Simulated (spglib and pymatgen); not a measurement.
**Sc₂S₃: one structure**

```yaml
crystal:
  lattice:
    - [0.00000, 5.21392, 11.07328]
    - [3.71202, 0.00000, 11.07328]
    - [3.71202, 5.21392, 0.00000]
  atoms:
    - { symbol: Sc, position: [0.66642, 0.66642, 0.83358] }
    - { symbol: Sc, position: [0.83358, 0.83358, 0.66642] }
    - { symbol: Sc, position: [0.58358, 0.58358, 0.41642] }
    - { symbol: Sc, position: [0.41642, 0.41642, 0.58358] }
    - { symbol: Sc, position: [0.00223, 0.00223, 0.49777] }
    - { symbol: Sc, position: [0.49777, 0.49777, 0.00223] }
    - { symbol: Sc, position: [0.24777, 0.24777, 0.75223] }
    - { symbol: Sc, position: [0.75223, 0.75223, 0.24777] }
    - { symbol: S, position: [0.99033, 0.50967, 0.50967] }
    - { symbol: S, position: [0.50967, 0.99033, 0.99033] }
    - { symbol: S, position: [0.25967, 0.74033, 0.74033] }
    - { symbol: S, position: [0.74033, 0.25967, 0.25967] }
    - { symbol: S, position: [0.08418, 0.57706, 0.90654] }
    - { symbol: S, position: [0.57706, 0.08418, 0.43222] }
    - { symbol: S, position: [0.43222, 0.90654, 0.57706] }
    - { symbol: S, position: [0.90654, 0.43222, 0.08418] }
    - { symbol: S, position: [0.16582, 0.67294, 0.34346] }
    - { symbol: S, position: [0.67294, 0.16582, 0.81778] }
    - { symbol: S, position: [0.81778, 0.34346, 0.67294] }
    - { symbol: S, position: [0.34346, 0.81778, 0.16582] }
```

Give it as an XYZ file.


```xyz
20
Lattice="0.0000 5.2139 11.0733 3.7120 0.0000 11.0733 3.7120 5.2139 0.0000" Properties=species:S:1:pos:R:3 pbc="T T T"
Sc     5.5680     7.8209    14.7589
Sc     5.5680     7.8209    18.4609
Sc     3.7120     5.2139    12.9243
Sc     3.7120     5.2139     9.2223
Sc     1.8560     2.6070     0.0494
Sc     1.8560     2.6070    11.0239
Sc     3.7120     5.2139     5.4873
Sc     3.7120     5.2139    16.6593
S      3.7838     7.8209    16.6099
S      7.3522     7.8209    16.6099
S      5.4962     5.2139    11.0733
S      1.9278     5.2139    11.0733
S      5.5072     5.1655     7.3221
S      1.9169     5.2623     7.3221
S      5.5072     5.2623    14.8245
S      1.9169     5.1655    14.8245
S      3.7729     2.6553     9.2878
S      3.6511     7.7725     9.2878
S      3.7729     7.7725    12.8587
S      3.6511     2.6553    12.8587
```

Coordinates from mp-401 of the Materials Project (computed, not measured). Analysis: spglib and pymatgen, 0.01 Å.
